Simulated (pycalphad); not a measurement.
Computed with pycalphad from the COST 507 light-alloy database (1999), at 1 atm. The data set is of 1999 and partly superseded. Amounts are mole fractions of atoms.

**Question.** Give the equilibrium state of Cr-15.82Cu (at.%) at 1590 K.

**Answer.** 
```
T = 1590.00 K, P = 101325 Pa, N = 1 mol of atoms
G = -77609 J/mol, H = 43209 J/mol, S = 75.99 J/(mol K)  (SER reference)
chemical potentials (J/mol): Cr -74905, Cu -91998
phase             fraction      x(Cr)      x(Cu)
BCC_A2              0.8313     1.0000   1.85e-07
LIQUID              0.1687     0.0620     0.9380
```

**Question.** Give the equilibrium state of Cr-15.82Cu (at.%) at 1310 K.

**Answer.** 
```
T = 1310.00 K, P = 101325 Pa, N = 1 mol of atoms
G = -57484 J/mol, H = 29756 J/mol, S = 66.60 J/(mol K)  (SER reference)
chemical potentials (J/mol): Cr -55535, Cu -67857
phase             fraction      x(Cr)      x(Cu)
BCC_A2              0.8408     1.0000   8.48e-09
FCC_A1              0.1592     0.0063     0.9937
```

FCC_A1 is fcc; BCC_A2 is bcc.
